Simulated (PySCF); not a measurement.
Gas-phase reaction: 2 IBr = I₂ + Br₂

Energies from PySCF, thermal terms from the rigid-rotor harmonic-oscillator model, ideal gas at 1 bar. † marks an energy on the PBE0/def2-TZVP geometry and frequencies. MP2 and CCSD(T) freeze the core. All species are closed-shell singlets. I: scalar-relativistic def2 core potential, no spin-orbit coupling. Br: all electrons, no relativistic terms. MP2 isn't extrapolated to the basis-set limit; its ΔH°(298 K) is 9.3 kJ in def2-SVP and 7.7 kJ in def2-TZVPP. CCSD(T) isn't extrapolated to the basis-set limit; its ΔH°(298 K) is 9.1 kJ in def2-SVP and 9.2 kJ in def2-TZVPP. The harmonic model lacks anharmonicity and excited electronic states, which grow with temperature; levels with a mode under 35 cm⁻¹ are left out.

| level | ΔE electronic, kJ | ΔH°(298 K), kJ | ΔS°(298 K), J/K | ΔG°(1200 K), kJ |
|---|---|---|---|---|
| BLYP/def2-TZVP† | 10 | 10 | -11 | 24 |
| CCSD(T)/def2-SVP† | 9 | 9 | -11 | 23 |
| MP2/def2-SVP† | 9 | 9 | -11 | 23 |
| MP2/def2-TZVPP† | 8 | 8 | -11 | 22 |
| PBE/def2-TZVP† | 9 | 9 | -11 | 23 |
| r2SCAN/def2-TZVP† | 10 | 10 | -11 | 24 |
| ωB97M-V/def2-TZVP† | 10 | 10 | -11 | 24 |
ΔH° is lowest at MP2/def2-TZVPP† and highest at BLYP/def2-TZVP†. No reference value is set beside these.
